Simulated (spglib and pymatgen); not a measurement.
Space group Ima2 (No. 46); a = 7.057 Å, b = 11.151 Å, c = 6.464 Å, α = 90.00°, β = 90.00°, γ = 90.00°

```csv
atom,site,symmetry,x,y,z
Ti,4b,m..,0.2500,0.5040,0.4162
Ti,4b,m..,0.7500,0.2237,0.2692
Ti,4b,m..,0.2500,0.1953,0.2959
Si,4b,m..,0.2500,0.5312,0.0073
Si,8c,1,0.0072,0.3325,0.4949
Ru,4a,..2,0.0000,0.0000,0.2456
Ru,8c,1,0.0352,0.3736,0.1236
```

Task: Which reflections appear in the electron diffraction pattern down [001]?

Result: one of each Friedel pair, out to 0.57 1/Å (kinematic intensities, thin crystal, no double diffraction; above 0.5 % of the strongest):

```
hkl     g (1/Å)  d (Å)  I (%)
------  -------  -----  -----
110       0.168  5.963    0.5
1 -1 0    0.168  5.963    0.5
020       0.179  5.575    1.4
200       0.283  3.528     13
220       0.335  2.982    1.7
2 -2 0    0.335  2.982    1.7
310       0.434  2.302    6.9
3 -1 0    0.434  2.302    6.9
240       0.457  2.187     41
2 -4 0    0.457  2.187     41
150       0.470  2.127    8.7
1 -5 0    0.470  2.127    8.7
330       0.503  1.988    3.5
3 -3 0    0.503  1.988    3.5
060       0.538  1.858     28
400       0.567  1.764    100
```

Coordinates from mp-11560 of the Materials Project (computed, not measured). Analysis: spglib and pymatgen, 0.01 Å.
